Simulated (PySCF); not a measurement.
Gas-phase reaction: 3 SnCl2 + 3 F → 2 SnCl3 + SnF3

Computed with PySCF and rigid-rotor harmonic-oscillator thermochemistry at 1 bar. † marks an energy on the PBE0/def2-TZVP geometry and frequencies; other levels use their own. MP2 freezes the core. Open shells (unrestricted): F (multiplicity 2), SnCl3 (multiplicity 2), SnF3 (multiplicity 2); the rest are closed-shell singlets. Spin-orbit splitting is ignored; it lowers the true energy and changes the entropy of F. Sn: scalar-relativistic def2 core potential, no spin-orbit coupling. SnCl3, SnF3: computed as isolated molecules; such fragments, hydroxides, amides, oligomers or adducts are transient or little studied in the gas. MP2 isn't extrapolated to the basis-set limit.

MP2/def2-SVP† gives ΔH°(298 K) = -864 kJ.

Problem. What do PBE/def2-SVP, r2SCAN/def2-TZVP†, PBE0/def2-SVP† give?

Solution. PBE/def2-SVP: -876 kJ; r2SCAN/def2-TZVP†: -878 kJ; PBE0/def2-SVP†: -778 kJ. For scale, ΔH°(298 K) is -864 kJ at this level, -841 kJ at ωB97M-V/def2-TZVP†, and runs from -1091 to -510 kJ over the 16 levels computed.
